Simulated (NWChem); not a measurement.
|  | SMILES | formula | geometry optimised at |
|---|---|---|---|
| A | C[Si](C)(C)O | C3H10OSi | PBE0/def2-SVP |
| B | FC1(F)C=C[SiH2]1 | C3H4F2Si | B3LYP/6-31G* (spherical d) |
| C | C#CC=C | C4H4 | PBE0/def2-SVP |
| D | C(C#N)[SiH](F)F | C2H3F2NSi | B3LYP/6-31G* (spherical d) |

### Question
Rank by solvation free energy in water, lowest first, as NWChem gives it at B3LYP/def2-SVP with SMD on gas-phase geometries. Flexible species stand in one conformer each, which need not be the lowest.

### Answer
D (-3.6 kcal/mol), A (-1.5 kcal/mol), C (0.6 kcal/mol), B (1.2 kcal/mol)
